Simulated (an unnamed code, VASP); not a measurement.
# BAs in two plane-wave programs

Aim: how closely do two programs agree when they are given the same cell, functional and k mesh? The cell is taken from a series of VASP runs on this material, whose earlier steps may have relaxed, scaled or displaced it; both programs get it as it stands.

Main program and level: unnamed code; plane waves, with VASP 6.6.1 beside it; relaxation of cell and atoms at PBEsol and zone-centre phonons at PBE.

## 1. The structure

The structure is cubic, space group F-43m (No. 216). Conventional cell: a = 4.777 Å, b = 4.777 Å, c = 4.777 Å, α = 90.00°, β = 90.00°, γ = 90.00°. Nearest to As lie 4 B at 2.07 Å. Nearest to B lie 4 As at 2.07 Å. Farther neighbours are not listed.

## 2. The unnamed code: relaxation of cell and atoms, PBEsol

The unnamed code runs on its default PAW (the set named soft_2) files.

The relaxed volume is the usual yardstick between codes: its relative difference is about their pressure difference at one cell divided by the bulk modulus.

Input file input.yaml:

```yaml
crystal:
  lattice:
    - [0.0, 2.3885, 2.3885]
    - [2.3885, 0.0, 2.3885]
    - [2.3885, 2.3885, 0.0]
  atoms:
    - { symbol: As, position: [0.75, 0.75, 0.75] }
    - { symbol: B, position: [0.0, 0.0, 0.0] }
hamiltonian:
  xc: pbesol
  pseudopotentials: { kind: paw }
kpoints:
  mp_grid: { grid: [12, 12, 12] }
scf:
  occupations: { method: gaussian, width: 0.03 }
relax:
  f_tol: 0.01
  max_steps: 60
  cell: { stress_tol: 0.05 }
output:
  forces: true
  stress: true
```

Started as:

```console
$ dft run input.yaml --threads 4 --pin off --max-ram 9216MiB --backend cpu --events-out ev --progress --plain --runs-dir out
```

Numbers of over 12 decimals in the logs are rounded to 6 here.

What it wrote:

```text
Engine: dft, aarch64-unknown-linux-gnu
Pseudopotentials: kind: paw
Pseudopotential: As, paw, valence charge 15, recommended cutoff 420 eV (normal), As.paw
Pseudopotential: B, paw, valence charge 3, recommended cutoff 420 eV (normal), B.paw
Functional definition: PBEsol
  exchange = pbesol_x
  correlation = pbesol_c
Crystal: 2 atoms, lattice volume = 27.252 Å³
Basis set: ecut = 420 eV, 531 PW (Γ), exchange–correlation on 48×48×48 points (8 copies of the dense FFT grid, shifted against one another)
Bands: 13, of which v1, the nominal top of the filled ones, is band 9 counted from 1 (8 counted from 0)
Symmetry: 24 space group operations
Space group: F-43m (ITA 216), of the structure as read, at distance tolerance 3.0e-5 Å
k-points: 72 of 1728 (time reversal used)
Non-local potential: As, projectors of the file, l = 0: 2, l = 1: 2, l = 2: 3, l = 3: 1
Non-local potential: B, projectors of the file, l = 0: 2, l = 1: 2, l = 2: 1
PAW form: soft (Blöchl's): semilocal exchange-correlation on the pseudo side does not see the compensation charge
PAW frozen core: As, regenerated for the run's functional, and the local potential with it (the file was generated under x = pbe(κ = 0.804, μ = 0.219515), c = pbe(β = 0.066725))
PAW frozen core: B, regenerated for the run's functional, and the local potential with it (the file was generated under x = pbe(κ = 0.804, μ = 0.219515), c = pbe(β = 0.066725))
PAW one-centre angular grid: As, 590 points (default); XC on 64 Gauss nodes
PAW one-centre angular grid: B, 110 points (default); XC on 64 Gauss nodes
Initial density: superposition of atomic densities (neutral atoms: chi_scale 0, normalization atom), corrected by the library's trained network
Initial wavefunctions: pseudopotential atomic-orbital guess
Functional: x = pbesol(κ = 0.804, μ = 0.123457), c = pbesol(β = 0.046)
SCF iter   1: F=—  HF=-4965.770139 eV  |F-HF|=—  |Δ(HF+E_count)|=         —  Δρ=4.76e-3  dr2=8.54e-3  ethr=1.77e-3  ⟨swp⟩=5.9  Hψ=5281  notcnv=0
preconditioner: auto → none  [insulator: Δε(μ)=1.064 eV  Ē_g=12.378 eV  σ=0.030 eV  W_gap=1.00  n_scr=8 (ndim 8)  ℏωp=20.1 eV  f_vac=0.001  D(μ)=0.00/eV (n_scr^D=0)  ε∞_Penn≈3.6]
SCF iter   2: F=—  HF=-4965.767440 eV  |F-HF|=—  |Δ(HF+E_count)|=   2.70e-3  Δρ=1.00e-3  dr2=3.32e-4  ethr=4.74e-5  ⟨swp⟩=2.1  Hψ=1867  notcnv=0
SCF iter   3: F=—  HF=-4965.767349 eV  |F-HF|=—  |Δ(HF+E_count)|=   9.17e-5  Δρ=3.87e-4  dr2=3.09e-5  ethr=1.84e-6  ⟨swp⟩=2.0  Hψ=1583  notcnv=0
SCF iter   4: F=—  HF=-4965.767361 eV  |F-HF|=—  |Δ(HF+E_count)|=   1.20e-5  Δρ=1.64e-4  dr2=4.29e-6  ethr=1.72e-7  ⟨swp⟩=2.0  Hψ=1223  notcnv=0
iter 5 did not close the SCF: its close was put off for the readings that it lacked (scf_convergence_deferred on its scf_iter line)
SCF iter   5: F=-4965.767364 eV  HF=-4965.767364 eV  |F-HF|=1.26e-7  |Δ(HF+E_count)|=   3.66e-6  Δρ=2.72e-5  dr2=9.32e-8  ethr=2.38e-8  ⟨swp⟩=2.0  Hψ=1201  notcnv=0
SCF iter   6: F=-4965.767364 eV  HF=-4965.767364 eV  |F-HF|=4.88e-10  |Δ(HF+E_count)|=   1.35e-7  Δρ=1.48e-6  dr2=2.93e-10  ethr=5.18e-10  ⟨swp⟩=2.0  Hψ=3089  notcnv=0
SCF 1 converged in 6 iterations: F = -4965.767364 eV  dr2 = 2.93e-10
  greatest PAW one-centre occupation: 0.999 electrons in one spin orbital (limit 2), on the As atom at site 0 (counted from 0), in its partial waves of l = 2
relax step   1: F+E_penalty+E_count = -4965.76736444 eV  Δ(F+E_penalty+E_count) = +0.000e0 eV  max|allowed force component| = 2.591e-16 eV/Å  Δτ_max = 0.0000 Å  P = -0.796 GPa  Ω = 27.252 Å³  (6 SCF iters, dr2 threshold 1.00e-7 eV, accepted)
[...]
relax step   2: F+E_penalty+E_count = -4965.76779097 eV  Δ(F+E_penalty+E_count) = -4.265e-4 eV  max|allowed force component| = 1.087e-16 eV/Å  Δτ_max = 0.0000 Å  P = -0.216 GPa  Ω = 27.139 Å³  energy of the carried Pulay correction = +6.771e-5 eV  (4 SCF iters, dr2 threshold 2.00e-7 eV, accepted)
[...]
relax step   3: F+E_penalty+E_count = -4965.76784400 eV  Δ(F+E_penalty+E_count) = -5.303e-5 eV  max|allowed force component| = 7.112e-17 eV/Å  Δτ_max = 0.0000 Å  P = +0.003 GPa  Ω = 27.097 Å³  energy of the carried Pulay correction = +9.284e-5 eV  (4 SCF iters, dr2 threshold 1.16e-7 eV, accepted)
[...]
relax step   4: F+E_penalty+E_count = -4965.76776328 eV  Δ(F+E_penalty+E_count) = +8.072e-5 eV  max|allowed force component| = 1.035e-16 eV/Å  Δτ_max = 0.0000 Å  P = -0.001 GPa  Ω = 27.097 Å³  stress off target by 1.26e-3 GPa  SCF on the basis re-selected at this cell (its energy is not comparable with the rows above)  (5 SCF iters)
basis re-selected at this cell: Δ(F+E_penalty+E_count) = +8.072e-5 eV, ΔP = -0.004 GPa vs the last step (what re-selecting the basis moved, of the pressure what is left beyond the Pulay correction that the steps carried, after the strain that the cell walked since its last selection, with what the two solves' SCF thresholds leave and, on support functions, any second-order correction that the steps lacked; it is no m [...]
SCF converged after 5 iterations
Free energy (F): -4965.767763 eV
Harris-Foulkes:  -4965.767763 eV  (|F-HF|=1.82e-12)
Internal energy: -4965.767763 eV  (E = F + TS)
E sigma→0 (E₀):  -4965.767763 eV
Fermi energy:    11.668212 eV
--- Per-component energies (eV) ---
  E_band       = -210.803560
  E_kinetic    = 152.081364
  E_local      = -1691.335499  (includes V_loc(G=0)·N_el)
  E_nonlocal   = -655.483589
  E_hartree    = 937.841658
  E_xc         = -110.765352
  E_vxc        = -117.594744  (∫ρ·V_xc dr)
  E_paw        = -1870.015943  (= ΣΔE_a)
  E_vpaw       = 225.845595  (= ΣTr[D̂ρ^β])
  E_aug_tail   = 0.000007  (compensation charges beyond the density's cutoff)
  E_ewald      = -1729.071550
  E_core_change = 0.981140  (= ΣΔE_core)
  E_smearing   = -0.000000  (= −TS)
  E_closure    = -0.000000  (closes the sum)
  Σ components = -4965.767763   (vs F -4965.767763, Δ=0.00e0)
--- Forces (eV/Å), atoms counted from 1 ---
  atom   1  As     0.00000000     0.00000000     0.00000000
  atom   2  B     -0.00000000     0.00000000     0.00000000
  max |Σ_I F_I| component: 2.37e-16 eV/Å
--- Stress (GPa, compression-positive) ---
       -0.001258      -0.000000       0.000000
        0.000000      -0.001258       0.000000
        0.000000       0.000000      -0.001258
  P = ⅓ Tr σ = -0.0013 GPa (-0.013 kbar)
--- Relaxed structure (3 steps of the walk, 3 accepted, 1 SCFs on fresh bases) ---
  F+E_penalty+E_count = -4965.76776328 eV   max|allowed force component| = 1.035e-16 eV/Å   (the final SCF, on the basis selected at the relaxed cell)
  cell:  # Å, volume = 27.0969 Å³
    - [0, 2.383946, 2.383946]
    - [2.383946, 0, 2.383946]
    - [2.383946, 2.383946, 0]
  atoms:
    - { symbol: As, position: [0.75, 0.75, 0.75] }
    - { symbol: B, position: [0, 0, 0] }
```

It took 2.3 s on 4 threads of Arm Neoverse V2, shared host; peak memory 0.32 GiB.

## 3. VASP: relaxation of cell and atoms, PBEsol

The same cell, functional, mesh and smearing now go to VASP, with its own data sets and cutoff.

Lines of VASP's logs that name or quote its potential files are left out.

Input file INCAR:

```
SYSTEM = BAs
PREC = Accurate
ENCUT = 450
EDIFF = 1E-07
NELM = 100
ISMEAR = 0
SIGMA = 0.03
LREAL = .FALSE.
ALGO = Normal
GGA = PS
NBANDS = 10
LORBIT = 11
LWAVE = .FALSE.
LCHARG = .FALSE.
KPAR = 4
IBRION = 2
NSW = 50
ISIF = 3
EDIFFG = -0.002
```

Input file POSCAR:

```
BAs
1.0
    0.0000000000      2.3885000000      2.3885000000
    2.3885000000      0.0000000000      2.3885000000
    2.3885000000      2.3885000000      0.0000000000
As B
1 1
Direct
    0.7500000000      0.7500000000      0.7500000000
    0.0000000000      0.0000000000      0.0000000000
```

Input file KPOINTS:

```
Automatic mesh
0
Gamma
12 12 12
0 0 0
```

The projector-augmented-wave data sets are As and B (PBE family, release 64).

Started as:

```console
$ mpirun -np 4 vasp_std
```

What it wrote:

```text
[banner, memory and clock lines left out]
running    4 mpi-ranks, on    1 nodes
 distrk:  each k-point on    1 cores,    4 groups
 distr:  one band on    1 cores,    1 groups

 POSCAR found type information on POSCAR AsB
 POSCAR found :  2 types and       2 ions
|                                                                             |
|               ----> ADVICE to this user running VASP <----                  |
|                                                                             |
|     You enforced a specific xc type in the INCAR file but a different       |
|     [... a line on the potential file left out ...]
|     I HOPE YOU KNOW WHAT YOU ARE DOING!                                     |
|                                                                             |

 LDA part: xc-table for (Slater+PW92), standard interpolation
 POSCAR, INCAR and KPOINTS ok, starting setup
 FFT: planning ... GRIDC
 FFT: planning ... GRID_SOFT
 FFT: planning ... GRID
 WAVECAR not read
 entering main loop
       N       E                     dE             d eps       ncg     rms          rms(c)
DAV:   1     0.969727737133E+01    0.96973E+01   -0.35964E+03  1440   0.637E+02
DAV:   2    -0.122890107292E+02   -0.21986E+02   -0.21068E+02  2030   0.100E+02
DAV:   3    -0.128097305939E+02   -0.52072E+00   -0.51984E+00  1700   0.156E+01
DAV:   4    -0.128109454024E+02   -0.12148E-02   -0.12147E-02  1748   0.866E-01
DAV:   5    -0.128109472136E+02   -0.18112E-05   -0.18112E-05  1714   0.317E-02    0.483E+00
DAV:   6    -0.122779357408E+02    0.53301E+00   -0.14021E+00  1552   0.509E+00    0.240E+00
DAV:   7    -0.122096513892E+02    0.68284E-01   -0.18481E-01  1752   0.222E+00    0.924E-01
DAV:   8    -0.122004730002E+02    0.91784E-02   -0.19115E-02  1582   0.792E-01    0.928E-02
DAV:   9    -0.122006015783E+02   -0.12858E-03   -0.62213E-04  1642   0.162E-01    0.515E-02
DAV:  10    -0.122006597319E+02   -0.58154E-04   -0.96236E-05  1574   0.603E-02    0.111E-02
DAV:  11    -0.122006621900E+02   -0.24581E-05   -0.18823E-06  1778   0.108E-02    0.992E-03
DAV:  12    -0.122006619931E+02    0.19692E-06   -0.11476E-06  1598   0.556E-03    0.267E-03
DAV:  13    -0.122006620322E+02   -0.39163E-07   -0.34263E-08   970   0.141E-03
   1 F= -.12200662E+02 E0= -.12200662E+02  d E =-.122007E+02
 curvature:   0.00 expect dE= 0.000E+00 dE for cont linesearch  0.000E+00
 trial: gam= 0.00000 g(F)=  0.526E-46 g(S)=  0.226E-04 ort = 0.000E+00 (trialstep = 0.100E+01)
 search vector abs. value=  0.226E-04
 bond charge predicted
       N       E                     dE             d eps       ncg     rms          rms(c)
DAV:   1    -0.122006809588E+02   -0.18966E-04   -0.45361E-04  1598   0.133E-01    0.209E-02
DAV:   2    -0.122006688827E+02    0.12076E-04   -0.19534E-05  1556   0.235E-02    0.105E-02
DAV:   3    -0.122006646872E+02    0.41955E-05   -0.76378E-06  1594   0.130E-02    0.328E-03
DAV:   4    -0.122006643050E+02    0.38221E-06   -0.38496E-07  1628   0.354E-03    0.204E-03
DAV:   5    -0.122006642343E+02    0.70615E-07   -0.30530E-08   808   0.102E-03
   2 F= -.12200664E+02 E0= -.12200664E+02  d E =-.220210E-05
 trial-energy change:   -0.000002  1 .order   -0.000003   -0.000023    0.000017
 step:   0.5463(harm=  0.5764)  dis= 0.00000  next Energy=   -12.200668 (dE=-0.604E-05)
 bond charge predicted
       N       E                     dE             d eps       ncg     rms          rms(c)
DAV:   1    -0.122006708599E+02   -0.65550E-05   -0.92695E-05  1598   0.605E-02    0.954E-03
DAV:   2    -0.122006686203E+02    0.22396E-05   -0.40221E-06  1552   0.106E-02    0.479E-03
DAV:   3    -0.122006680768E+02    0.54354E-06   -0.15665E-06  1580   0.588E-03    0.149E-03
DAV:   4    -0.122006680945E+02   -0.17691E-07   -0.77325E-08   848   0.160E-03
   3 F= -.12200668E+02 E0= -.12200668E+02  d E =-.606225E-05
 curvature:  -0.29 expect dE=-0.107E-07 dE for cont linesearch -0.107E-07
 trial: gam=-0.03893 g(F)=  0.468E-46 g(S)=  0.372E-07 ort = 0.917E-06 (trialstep = 0.909E+00)
 search vector abs. value=  0.161E-09
 reached required accuracy - stopping structural energy minimisation
```

From OUTCAR (step 3):

```text
ion  position               nearest neighbor table
   1  0.750  0.750  0.750-   2 2.07   2 2.07   2 2.07   2 2.07
   2  0.000  0.000  0.000-   1 2.07   1 2.07   1 2.07   1 2.07

  LATTYP: Found a face centered cubic cell.
 ALAT       =     4.7770000000

 Subroutine GETGRP returns: Found 24 space group operations
 (whereof 24 operations were pure point group operations)

The static configuration has the point symmetry T_d .

 Found     72 irreducible k-points:

   k-points           NKPTS =     72   k-points in BZ     NKDIM =     72   number of bands    NBANDS=     10

   dimension x,y,z NGX =    24 NGY =   24 NGZ =   24
   dimension x,y,z NGXF=    48 NGYF=   48 NGZF=   48

   ENCUT  =  450.0 eV  33.07 Ry    5.75 a.u.   5.84  5.84  5.84*2*pi/ulx,y,z

   NELECT =       8.0000    total number of electrons

 k-points in reciprocal lattice and weights: Automatic mesh
   0.00000000  0.00000000  0.00000000       0.001
   0.08333333  0.00000000  0.00000000       0.005
   0.16666667  0.00000000  0.00000000       0.005
   0.25000000  0.00000000  0.00000000       0.005
   0.33333333  0.00000000  0.00000000       0.005
   0.41666667  0.00000000  0.00000000       0.005
   0.50000000  0.00000000  0.00000000       0.002
   0.08333333  0.08333333  0.00000000       0.003
   0.16666667  0.08333333  0.00000000       0.014
[...]
-0.33333333  0.50000000  0.16666667       0.007
  -0.25000000  0.50000000  0.25000000       0.003

 average (electrostatic) potential at core
       1 -48.5884       2 -26.9235

 E-fermi :   6.1916

 k-point     1 :       0.0000    0.0000    0.0000
  band No.  band energies     occupation
      1      -9.3952      2.00000
      2       6.0381      2.00000
      3       6.0381      2.00000
      4       6.0381      2.00000
      5       9.2714      0.00000
      6       9.2714      0.00000
      7       9.2714      0.00000
      8      10.7084      0.00000
      9      15.3797      0.00000
    ...

 k-point     2 :       0.0833    0.0000    0.0000
  band No.  band energies     occupation
      1      -9.2808      2.00000
      2       4.9907      2.00000
      3       5.8169      2.00000
      4       5.8169      2.00000
      5       9.4188      0.00000
      6       9.5618      0.00000
      7       9.5618      0.00000
      8      11.3336      0.00000
      9      15.8489      0.00000
    ...

 k-point     3 :       0.1667    0.0000    0.0000
  band No.  band energies     occupation
      1      -8.9415      2.00000
      2       3.0615      2.00000
      3       5.3506      2.00000
      4       5.3506      2.00000
      5       9.2926      0.00000
      6      10.1628      0.00000
      7      10.1628      0.00000
      8      12.6555      0.00000
      9      16.8240      0.00000
    ...

  Total        0.0007170      0.0007170      0.0007170     -0.0000000      0.0000000     -0.0000000
  in kB        0.0421258      0.0421258      0.0421258     -0.0000000      0.0000000     -0.0000000
  external PRESSURE =       0.0421258 kB  Pullay stress =       0.0000000 kB

  energy-cutoff  :      450.00
  volume of cell :       27.27
      direct lattice vectors                 reciprocal lattice vectors
    -0.000000000  2.389056226  2.389056226    -0.209287665  0.209287665  0.209287665
     2.389056226  0.000000000  2.389056226     0.209287665 -0.209287665  0.209287665
     2.389056226  2.389056226 -0.000000000     0.209287665  0.209287665 -0.209287665

 POSITION                                       TOTAL-FORCE (eV/Angst)
 -----------------------------------------------------------------------------------
      3.58358      3.58358      3.58358        -0.000000     -0.000000     -0.000000
      0.00000      0.00000      0.00000         0.000000      0.000000      0.000000
 -----------------------------------------------------------------------------------
    total drift:                               -0.000000     -0.000000     -0.000000

  FREE ENERGIE OF THE ION-ELECTRON SYSTEM (eV)
  ---------------------------------------------------
  free  energy   TOTEN  =       -12.2006680945 eV

  energy  without entropy=      -12.2006680945  energy(sigma->0) =      -12.20066809

 reached required accuracy - stopping structural energy minimisation

 total charge
# of ion       s       p       d       tot
------------------------------------------
    1        1.175   1.664   0.088   2.927
    2        0.654   1.169   0.000   1.823
--------------------------------------------------
tot          1.830   2.833   0.088   4.750

[... 3 further parts left out ...]
```

The run keeps the 24 symmetry operations of its start, so it cannot find a distortion of lower symmetry.

## 4. Differences

Known differences besides the potentials themselves: both relaxations stop at a tolerance, which leaves soft axes loose, and VASP keeps its plane-wave basis; the data sets hold 18 valence electrons in the unnamed code (default PAW (the set named soft_2) files) and 8 in VASP; the cutoff is 420 eV in the unnamed code and 450 eV in VASP; the unnamed code makes its cores anew for this functional, VASP keeps those of its PBE data sets; VASP leaves aspherical gradient terms in its spheres out (LASPH is not set), the unnamed code keeps them; the unnamed code adds a Pulay correction to the stress that steers its cell, VASP none. Total energies have different zeros and are not compared.

Compared:

```csv
quantity,unnamed code,VASP,difference
volume (Å³),27.10,27.27,-0.64 %
"edge a after relaxation, in the typed setting (Å)",3.371,3.379,-0.21 %
```

The walks stopped with 0.00 GPa left in the unnamed code and 0.00 GPa in VASP; each walk ends within a tolerance, so the volume difference is uncertain by about these residues over the bulk modulus, most in soft cells.

(Continued in part 2 of 2.)

[Lines on the potential files, build, host, timing and source positions are cut from VASP's logs without a mark.]

[Logs are printed without paths, hosts, clocks, repeated set-up lines and the standing remarks that a program may print on its own settings, such as how far it seeks lower states.]

[Hosts, paths, dates, database ids (printed as entryN), source tags and the programs' standing remarks are cut or masked in the printed files.]
